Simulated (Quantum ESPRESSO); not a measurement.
```
CELL_PARAMETERS angstrom
      4.91369     0.00000     0.00000
     -2.45685     4.25538     0.00000
      0.00000     0.00000     5.22569
ATOMIC_POSITIONS crystal
  Be 0.00000 0.50000 0.66667
  Be 0.50000 0.00000 0.00000
  Be 0.50000 0.50000 0.33333
  F  0.79163 0.58327 0.50000
  F  0.20837 0.79163 0.83333
  F  0.41673 0.20837 0.16667
  F  0.20837 0.41673 0.50000
  F  0.79163 0.20837 0.83333
  F  0.58327 0.79163 0.16667
```
The cell was made here from a computed Materials Project entry: strained by -2 % along the unique axis and by +1 % across it, atoms relaxed (PBE without dispersion, pw.x of a modified build of Quantum ESPRESSO, symmetry kept). The parent is BeF2 in P6₂22; whether this form has been observed was not checked. Stability against distortions was not tested.

A lattice sum over point charges, one formal value an element (Be +2, F -1), with no Sternheimer factor, costs far less than a self-consistent run. Taken along the main axis of each site's self-consistent tensor, it gives:

| site | V along that axis, point charges (a.u.) |
|---|---|
| F (atoms 4, 5, 6, 7, 8, 9) | 0.252 |

Problem. How do the values of a PBE PAW density (pw.x of Quantum ESPRESSO, JTH datasets) with the all-electron reconstruction of Petrilli and co-workers compare?

Solution. 
```csv
site,"Vzz, PAW (a.u.)",PAW over point charges
F,1.152,4.6
```
  Cores are frozen. Against all-electron runs on small test molecules, this scheme's |Vzz| missed by −6 to +4 % (−29 % in KF) on F.
